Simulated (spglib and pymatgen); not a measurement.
```cif
data_Sm2Te4
_chemical_formula_sum 'Sm2 Te4'
_space_group_name_H-M_alt 'P4/nmm :1'
_space_group_IT_number 129
_space_group_name_Hall 'P 4ab 2ab -1ab'
_cell_length_a 4.47775
_cell_length_b 4.47775
_cell_length_c 9.06838
_cell_angle_alpha 90.000
_cell_angle_beta 90.000
_cell_angle_gamma 90.000
loop_
_space_group_symop_operation_xyz
  'x, y, z'
  '-y+1/2, x+1/2, z'
  '-x, -y, z'
  'y+1/2, -x+1/2, z'
  'x+1/2, -y+1/2, -z'
  '-y, -x, -z'
  '-x+1/2, y+1/2, -z'
  'y, x, -z'
  '-x+1/2, -y+1/2, -z'
  'y, -x, -z'
  'x+1/2, y+1/2, -z'
  '-y, x, -z'
  '-x, y, z'
  'y+1/2, x+1/2, z'
  'x, -y, z'
  '-y+1/2, -x+1/2, z'
loop_
_atom_site_label
_atom_site_type_symbol
_atom_site_symmetry_multiplicity
_atom_site_Wyckoff_symbol
_atom_site_fract_x
_atom_site_fract_y
_atom_site_fract_z
_atom_site_occupancy
Sm1 Sm 2 c 0.50000 0.00000 0.27151 1
Te1 Te 2 a 0.00000 0.00000 0.00000 1
Te2 Te 2 c 0.00000 0.50000 0.37093 1
```

Problem. Do the factor-group analysis of the Γ-point phonons.

Solution. Point group 4/mmm, 6 atoms in the primitive cell, 18 modes. Γ = 2A1g + B1g + 3Eg + 3A2u + 3Eu. Acoustic: A2u + Eu. IR active: 2A2u + 2Eu. Raman active: 2A1g + B1g + 3Eg. Silent: none. (Labels as in phonopy's character tables, standard setting.)

Problem. Can this crystal be polar, piezoelectric or chiral, and how many independent tensor components has it?

Solution. 
| Item | Result |
|---|---|
| Point group | 4/mmm |
| Centre of inversion | yes |
| Chiral (Sohncke) group | no |
| Spontaneous polarisation | forbidden |
| Dielectric tensor | 2 independent; non-zero ε11, ε22, ε33 |
| Piezoelectric tensor | all zero |
| Elastic tensor | 6 independent; non-zero C11, C12, C13, C22, C23, C33, C44, C55, C66 |

(Cartesian frame: a along x, b in the xy plane; Voigt indices.)

Structure: Materials Project mp-1019266, relaxed with DFT. Analysis: spglib and pymatgen, 0.01 Å.
